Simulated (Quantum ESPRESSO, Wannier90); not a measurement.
Wannierisation of Ni (fcc (Cu type))

```xyz
1
Lattice="0.0000 1.7376 1.7376 1.7376 0.0000 1.7376 1.7376 1.7376 0.0000" Properties=species:S:1:pos:R:3 pbc="T T T"
Ni     0.0000     0.0000     0.0000
```
Starting moments (μB, in the order of the record's atoms Ni): 2.0.

Cell from Materials Project (mp-23), symmetrised, no further relaxation. This is the element's usual structure. Method: PBEsol plane waves in Quantum ESPRESSO 7.5 (PseudoDojo norm-conserving files, 79 Ry, spinors with spin-orbit coupling, ferromagnetic start along z), Bloch states on a 10×10×10 mesh through Γ, Wannier90 4.0.1. Density: 20×20×20 mesh, cold smearing 0.01 Ry. Only the ferromagnetic state was computed.

A tight-binding model is made by disentanglement and projection with no localisation steps (num_iter = 0), so the 18 orbitals stay atom-like: hydrogen-like Ni: s;p;d, axes along x, y, z; frozen window up to 3.00 eV relative to the Fermi level. It follows pw.x to 6.1 meV rms for states up to 1.0 eV relative to the Fermi level. Matrix elements depend on this choice of orbitals and windows.

Problem. What are the on-site energies relative to the Fermi level, and how fast do the hoppings decay?

Solution. 
```tsv
atom	orbitals	energy (eV)
Ni1	s↑	8.77
Ni1	s↓	8.88
Ni1	pz↑ px↓ py↓	15.88
Ni1	pz↓ px↑ py↑	15.86
Ni1	dz2↑ dx2-y2↑	-2.16
Ni1	dz2↓ dx2-y2↓	-1.56
Ni1	dxz↑ dyz↑ dxy↑	-2.36
Ni1	dxz↓ dyz↓ dxy↓	-1.60
```

| distance of the centres (Å) | largest modulus (eV) |
|---|---|
| 2–3 | 2.5 |
| 3–4 | 0.36 |
| 4–5 | 0.18 |
| 5–6 | 0.056 |
| 6–7 | 0.069 |
| 7–8 | 0.020 |
| 8–9 | 0.012 |
| 9–10 | 0.0051 |
